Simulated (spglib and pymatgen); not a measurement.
Total pair distribution g(r) of the ideal crystal, all pairs weighted alike, broadened by a Gaussian of σ = 0.08 Å:

```csv
r (Å),g(r)
2.1,0.00
2.2,0.04
2.3,0.75
2.4,2.79
2.5,2.18
2.6,0.36
2.7,0.01
2.8,0.00
2.9,0.00
3.0,0.01
3.1,0.38
3.2,3.41
3.3,6.58
3.4,2.77
3.5,0.26
3.6,0.01
3.7,0.00
3.8,0.00
3.9,0.00
4.0,0.07
4.1,0.96
4.2,2.96
4.3,2.14
4.4,1.07
4.5,0.66
4.6,0.12
4.7,0.07
4.8,0.49
4.9,0.92
5.0,1.29
5.1,1.29
5.2,0.69
5.3,1.98
5.4,2.18
5.5,0.52
5.6,0.03
5.7,0.00
5.8,0.00
5.9,0.06
6.0,0.89
```

Problem. Pick the candidate that matches the pair distribution.
A) SrEuSi4, I-4m2 (No. 119), a = b = 4.3731 Å, c = 13.7229 Å, α = β = γ = 90.00°
B) Eu2Si3Au, P-6m2 (No. 187), a = b = 4.2249 Å, c = 8.8740 Å, α = β = 90.00°, γ = 120.00°
C) EuAl3Si, I4mm (No. 107), a = b = 4.3452 Å, c = 10.8607 Å, α = β = γ = 90.00°
D) CaEuSi4, I-4m2 (No. 119), a = b = 4.2675 Å, c = 13.5716 Å, α = β = γ = 90.00°

Solution. B, Eu2Si3Au, P-6m2 (No. 187), a = b = 4.2249 Å, c = 8.8740 Å, α = β = 90.00°, γ = 120.00°

Other candidates: CaEuSi4, DFT-relaxed, Materials Project mp-1227177; SrEuSi4, DFT-relaxed, Materials Project mp-1218293; EuAl3Si, DFT-relaxed, Materials Project mp-1225249.

Coordinates from mp-1225441 of the Materials Project (computed, not measured). (spglib and pymatgen; tolerance 0.01 Å.)
